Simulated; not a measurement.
Output of an unnamed-code run (abridged):

```
WARN dft: RAYON_NUM_THREADS=1 ignored (pool sized by the plan → 1); use --threads N
scf.n_bands auto-derived: 31 (N_el = 50.0; filled up to band 25; 30 by the electrons, moments and atoms)
Pseudopotentials: kind: paw
Pseudopotential: Lu, paw, valence charge 25
Crystal: 2 atoms, lattice volume = 58.000 Å³
Basis set: ecut = 420 eV, 1117 PW (Γ), exchange–correlation on 48×48×80 points (8 copies of the dense FFT grid, shifted against one another)
Bands: 31, of which v1, the nominal top of the filled ones, is band 25 counted from 1 (24 counted from 0)
Symmetry: 24 space group operations
Space group: P63/mmc (ITA 194), of the structure as read, at distance tolerance 3.9e-5 Å
k-points: 64 of 726
Initial density: superposition of atomic densities (neutral atoms: chi_scale 0, normalization atom), corrected by the library's trained network
Initial wavefunctions: pseudopotential atomic-orbital guess
Eigensolver: davidson
Functional: x = pbe(κ = 0.804, μ = 0.2195149727645171), c = pbe(β = 0.06672455060314922)
SCF iter   1: F=—  HF=-29464.864972 eV  |F-HF|=—  |Δ(HF+E_count)|=         —  Δρ=1.96e-3  dr2=1.61e-3  ethr=1.77e-3  ⟨swp⟩=5.2  Hψ=8479  notcnv=0
all-band conjugate gradients solve this SCF's bands
preconditioner: auto → Kerker (q_TF=auto, 2.662 Å⁻¹)
SCF iter   2: F=—  HF=-29464.859177 eV  |F-HF|=—  |Δ(HF+E_count)|=   5.80e-3  Δρ=1.80e-3  dr2=1.56e-3  ethr=3.22e-6  ⟨swp⟩=3.3  Hψ=5817  notcnv=0  defer=1
SCF iter   3: F=—  HF=-29464.857746 eV  |F-HF|=—  |Δ(HF+E_count)|=   1.43e-3  Δρ=9.50e-4  dr2=4.86e-4  ethr=3.12e-6  ⟨swp⟩=3.0  Hψ=4698  notcnv=0  defer=2
SCF iter   4: F=—  HF=-29464.857684 eV  |F-HF|=—  |Δ(HF+E_count)|=   6.22e-5  Δρ=4.17e-4  dr2=9.69e-5  ethr=9.71e-7  ⟨swp⟩=2.0  Hψ=3443  notcnv=0  defer=3
SCF iter   5: F=—  HF=-29464.857680 eV  |F-HF|=—  |Δ(HF+E_count)|=   3.94e-6  Δρ=7.49e-5  dr2=2.86e-6  ethr=1.94e-7  ⟨swp⟩=2.1  Hψ=3369  notcnv=0  defer=2
SCF iter   6: F=—  HF=-29464.857680 eV  |F-HF|=—  |Δ(HF+E_count)|=   6.56e-7  Δρ=1.51e-5  dr2=4.99e-8  ethr=2.00e-10  ⟨swp⟩=11.0  Hψ=15293  notcnv=0
SCF iter   7: F=—  HF=-29464.857680 eV  |F-HF|=—  |Δ(HF+E_count)|=   2.77e-7  Δρ=5.31e-6  dr2=7.12e-9  ethr=9.98e-11  ⟨swp⟩=6.2  Hψ=9916  notcnv=0
SCF iter   8: F=-29464.857680 eV  HF=-29464.857680 eV  |F-HF|=3.97e-8  |Δ(HF+E_count)|=   1.44e-7  Δρ=1.93e-6  dr2=6.38e-10  ethr=1.42e-11  ⟨swp⟩=6.8  Hψ=10054  notcnv=0
SCF 1 converged in 8 iterations: F = -29464.857680 eV  dr2 = 6.38e-10
SCF converged after 8 iterations
Free energy (F): -29464.857680 eV
Harris-Foulkes:  -29464.857680 eV  (|F-HF|=3.97e-8)
Internal energy: -29464.842840 eV  (E = F + TS)
E sigma→0 (E₀):  -29464.850260 eV
Entropy (-TS):   -0.014840 eV (-7.420 meV/atom)
Fermi energy:    13.789294 eV
--- Per-component energies (eV) ---
  E_band       = -3.909520
  E_kinetic    = 835.848454
  E_local      = -13439.012609  (includes V_loc(G=0)·N_el)
  E_nonlocal   = 1153.179589
  E_hartree    = 5628.562843
  E_xc         = -435.531242
  E_vxc        = -515.443542  (∫ρ·V_xc dr)
  E_paw        = -14748.649829  (= ΣΔE_a)
  E_vpaw       = 704.393426  (= ΣTr[D̂ρ^β])
  E_aug_tail   = 0.000070  (compensation charges beyond the density's cutoff)
  E_ewald      = -8459.240116
  E_smearing   = -0.014840  (= −TS)
  E_closure    = 0.000000  (closes the sum)
  Σ components = -29464.857680   (vs F -29464.857680, Δ=0.00e0)
--- Forces (eV/Å), atoms counted from 1 ---
  atom   1  Lu     0.00000000     0.00000000     0.00000000
  atom   2  Lu     0.00000000     0.00000000     0.00000000
  max |Σ_I F_I| component: 4.63e-17 eV/Å
--- Stress (GPa, compression-positive) ---
        0.548505       0.000000       0.000000
        0.000000       0.548505       0.000000
        0.000000       0.000000      -0.773772
  P = ⅓ Tr σ = 0.1077 GPa (1.077 kbar)
  The stress holds the Pulay correction. Without it, at fixed plane waves, as pw.x and ABINIT print it: P = 0.0660 GPa
--- Band table (eV; the first three rows and the last of 64) ---
  k-point 0: bands = ["-42.3561", "-42.3219", "-13.3184", "-12.8877", "-12.8877", "-12.8083", "-12.8083", "-12.7825", "7.7452", "8.8383", "8.8421", "8.8505", "8.8784", "8.8784", "8.8864", "8.8864", "8.8953", "8.8953", "8.9030", "8.9297", "8.9297", [...]
  k-point 1: bands = ["-42.3538", "-42.3242", "-13.2843", "-12.8824", "-12.8824", "-12.8203", "-12.8137", "-12.8137", "7.9471", "8.8311", "8.8466", "8.8536", "8.8681", "8.8681", "8.8868", "8.8868", "8.9010", "8.9013", "8.9013", "8.9349", "8.9349", [...]
  k-point 2: bands = ["-42.3475", "-42.3304", "-13.1898", "-12.9221", "-12.8680", "-12.8680", "-12.8283", "-12.8283", "8.5225", "8.8288", "8.8380", "8.8617", "8.8617", "8.8688", "8.8730", "8.8730", "8.8945", "8.9199", "8.9199", "8.9390", "8.9390", [...]
  k-point 63: bands = ["-42.3196", "-42.3196", "-13.2175", "-13.2175", "-13.0762", "-13.0762", "-12.8793", "-12.8793", "8.8669", "8.8669", "8.8758", "8.8758", "8.8833", "8.8833", "8.8870", "8.8870", "8.9008", "8.9008", "8.9047", "8.9047", "8.9257", [...]
```

The structure:

```
CELL_PARAMETERS angstrom
      1.74125    -3.01593     0.00000
      1.74125     3.01593     0.00000
      0.00000     0.00000     5.52225
ATOMIC_POSITIONS crystal
  Lu 0.33333 0.66667 0.25000
  Lu 0.66667 0.33333 0.75000
```

Problem. Write an input that gives this output.

Solution. Other spellings and defaults could give the same log, and not every line can be read from it. The input that was run (DFT, PBE, plane waves, default PAW files):

Input for a build of the unnamed code from before 0.2:
```yaml
# Lu
crystal:
  lattice:
    - [1.74125000, -3.01593300, 0.00000000]
    - [1.74125000, 3.01593300, 0.00000000]
    - [0.00000000, 0.00000000, 5.52225000]
  atoms:
    - { symbol: Lu, position_ang: [1.74125000, 1.00531102, 1.38056250] }
    - { symbol: Lu, position_ang: [1.74125000, -1.00531102, 4.14168750] }
basis:
  ecutwfc: 420.0 eV
kpoints:
  mp_grid:
    grid: [11, 11, 6]
hamiltonian:
  xc: pbe
  pseudopotentials:
    kind: paw
scf:
  occupations:
    method: gaussian
    width: 0.1 eV
output:
  forces: true
  eigenvalues: true
  stress: true
```

The starting cell has typed, rounded lattice constants, without a prior relaxation at this level. Its lattice was rescaled by up to half a per cent. Spin-orbit coupling is off. The unnamed code's pressure includes its estimate of the finite-basis (Pulay) stress.

The unnamed code is an electronic-structure program.
